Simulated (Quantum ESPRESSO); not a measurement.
A self-consistent single point of BeS (F-43m, 2 atoms in the cell) with Quantum ESPRESSO

Level of theory: PBE, PseudoDojo standard norm-conserving (PBE) pseudopotentials (plane waves; Quantum ESPRESSO).

Input:

```fortran
&CONTROL
    calculation = 'scf',
    prefix = 'scf',
    outdir = './work',
    pseudo_dir = './',
    tprnfor = .true.,
    tstress = .true.,
/
&SYSTEM
    ibrav = 0,
    nat = 2,
    ntyp = 2,
    ecutwfc = 90,
    occupations = 'fixed',
    nbnd = 13,
/
&ELECTRONS
    conv_thr = 1e-8,
/
ATOMIC_SPECIES
Be     9.0122  Be.upf
S     32.0600  S.upf
ATOMIC_POSITIONS {crystal}
Be    0.00000000    0.00000000    0.00000000
S     0.75000000    0.75000000    0.75000000
K_POINTS {automatic}
8 8 8  0 0 0
CELL_PARAMETERS {angstrom}
   0.00000000     2.46656300     2.46656300
   2.46656300     0.00000000     2.46656300
   2.46656300     2.46656300     0.00000000
```

Output (repeated stretches shortened):

```
     Message from routine setup:
     using ibrav=0 with symmetry is DISCOURAGED, use correct ibrav instead
     G-vector sticks info
     --------------------
     sticks:   dense  smooth     PW     G-vecs:    dense   smooth      PW
     Sum        1069    1069    313                23409    23409    3767

     bravais-lattice index     =            0
     lattice parameter (alat)  =       6.5918  a.u.
     unit-cell volume          =     202.5365 (a.u.)^3
     number of atoms/cell      =            2
     number of atomic types    =            2
     number of electrons       =        10.00
     number of Kohn-Sham states=           13
     kinetic-energy cutoff     =      90.0000  Ry
     charge density cutoff     =     360.0000  Ry
     scf convergence threshold =      1.0E-08
     mixing beta               =       0.7000
     number of iterations used =            8  plain     mixing
     Exchange-correlation= PBE
                           (   1   4   3   4   0   0   0)

     crystal axes: (cart. coord. in units of alat)
               a(1) = (   0.000000   0.707107   0.707107 )
               a(2) = (   0.707107   0.000000   0.707107 )
               a(3) = (   0.707107   0.707107   0.000000 )

     reciprocal axes: (cart. coord. in units 2 pi/alat)
               b(1) = ( -0.707107  0.707107  0.707107 )
               b(2) = (  0.707107 -0.707107  0.707107 )
               b(3) = (  0.707107  0.707107 -0.707107 )

     ./Be.upf
     Pseudo is Norm-conserving, Zval =  4.0
     Using radial grid of 1358 points,  4 beta functions with:

     ./S.upf
     Pseudo is Norm-conserving + core correction, Zval =  6.0
     Using radial grid of 1148 points,  6 beta functions with:

     atomic species   valence    mass     pseudopotential
     Be                4.00     9.01220     Be( 1.00)
     S                 6.00    32.06000     S ( 1.00)

     24 Sym. Ops. (no inversion) found

   Cartesian axes

     site n.     atom                  positions (alat units)
         1        Be     tau(   1) = (   0.0000000   0.0000000   0.0000000  )
         2        S      tau(   2) = (   1.0606602   1.0606602   1.0606602  )

     number of k points=    29
                       cart. coord. in units 2pi/alat
        k(    1) = (   0.0000000   0.0000000   0.0000000), wk =   0.0039062
        k(    2) = (   0.0883883   0.0883883  -0.0883883), wk =   0.0312500
        k(    3) = (   0.1767767   0.1767767  -0.1767767), wk =   0.0312500
   [... 26 lines left out ...]

     Dense  grid:    23409 G-vectors     FFT dimensions: (  40,  40,  40)

     Initial potential from superposition of free atoms

     starting charge       9.9998, renormalised to      10.0000

     Self-consistent Calculation

     iteration #  1     ecut=    90.00 Ry     beta= 0.70
     Davidson diagonalization with overlap
     ethr =  1.00E-02,  avg # of iterations =  6.6

     Threshold (ethr) on eigenvalues was too large:
     Diagonalizing with lowered threshold

     Davidson diagonalization with overlap
     ethr =  4.22E-04,  avg # of iterations =  1.7

     total energy              =     -50.06932113 Ry
     estimated scf accuracy    <       0.04201284 Ry

     iteration #  2     ecut=    90.00 Ry     beta= 0.70
     Davidson diagonalization with overlap
     ethr =  4.20E-04,  avg # of iterations =  1.1

     total energy              =     -50.07287929 Ry
     estimated scf accuracy    <       0.00290582 Ry

     iteration #  3     ecut=    90.00 Ry     beta= 0.70
     Davidson diagonalization with overlap
     ethr =  2.91E-05,  avg # of iterations =  4.3

     total energy              =     -50.07346297 Ry
     estimated scf accuracy    <       0.00041642 Ry

   [... 2 blocks of this kind left out ...]

     iteration #  6     ecut=    90.00 Ry     beta= 0.70
     Davidson diagonalization with overlap
     ethr =  1.63E-09,  avg # of iterations =  2.4

     total energy              =     -50.07352101 Ry
     estimated scf accuracy    <       0.00000003 Ry

     iteration #  7     ecut=    90.00 Ry     beta= 0.70
     Davidson diagonalization with overlap
     ethr =  2.94E-10,  avg # of iterations =  1.9

     End of self-consistent calculation

          k = 0.0000 0.0000 0.0000 (  2891 PWs)   bands (ev):

   -94.1516  -8.4033   4.9541   4.9541   4.9541  10.4187  10.6328  10.6328
    10.6328  17.5143  17.5143  19.4799  21.2524

          k = 0.0884 0.0884-0.0884 (  2891 PWs)   bands (ev):

   -94.1516  -8.2383   3.8120   4.7710   4.7710  10.4183  10.9650  10.9650
    11.7868  16.8892  16.8892  19.4170  21.2215

   [... 27 blocks of this kind left out ...]

     highest occupied, lowest unoccupied level (ev):     4.9541    8.1752

!    total energy              =     -50.07352102 Ry
     estimated scf accuracy    <          6.8E-11 Ry

     The total energy is the sum of the following terms:
     one-electron contribution =     -16.92320374 Ry
     hartree contribution      =       7.72310887 Ry
     xc contribution           =     -11.16970182 Ry
     ewald contribution        =     -29.70372433 Ry

     convergence has been achieved in   7 iterations

     Forces acting on atoms (cartesian axes, Ry/au):

     atom    1 type  1   force =     0.00000000    0.00000000    0.00000000
     atom    2 type  2   force =     0.00000000    0.00000000    0.00000000

     Total force =     0.000000     Total SCF correction =     0.000000

          total   stress  (Ry/bohr**3)                   (kbar)     P=      -29.07
  -0.00019759  -0.00000000   0.00000000          -29.07       -0.00        0.00
  -0.00000000  -0.00019759   0.00000000           -0.00      -29.07        0.00
   0.00000000   0.00000000  -0.00019759            0.00        0.00      -29.07

   JOB DONE.
```

The run converged in 7 iterations.

The starting cell comes from a database of computed structures (which also holds hypothetical and non-ambient phases and stackings), without a prior relaxation at this level. Its lattice was rescaled by a random factor within 2.5 % of one.
